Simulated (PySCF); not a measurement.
Gas-phase reaction: Si2O(OH)6 + 4 SiH ⇌ 5 H2SiO + SiO2

Energies from PySCF, thermal terms from the rigid-rotor harmonic-oscillator model, ideal gas at 1 bar. † marks an energy on the PBE0/def2-TZVP geometry and frequencies; other levels use their own. MP2 freezes the core. Open shells (unrestricted): SiH (multiplicity 2); the rest are closed-shell singlets. Spin-orbit splitting is ignored; it lowers the true energy and changes the entropy of SiH. Si2O(OH)6, H2SiO: computed as isolated molecules; such fragments, hydroxides, amides, oligomers or adducts are transient or little studied in the gas. MP2 isn't extrapolated to the basis-set limit.

PBE/def2-TZVP† gives ΔH°(298 K) = 78 kJ.

Task: What do MP2/def2-SVP†, PBE0/def2-TZVP, PBE/def2-SVP give?

Result: MP2/def2-SVP†: 182 kJ; PBE0/def2-TZVP: 235 kJ; PBE/def2-SVP: 143 kJ. For scale, ΔH°(298 K) is 78 kJ at this level, 214 kJ at ωB97M-V/def2-TZVP†, and runs from -1265 to 571 kJ over the 18 levels computed.
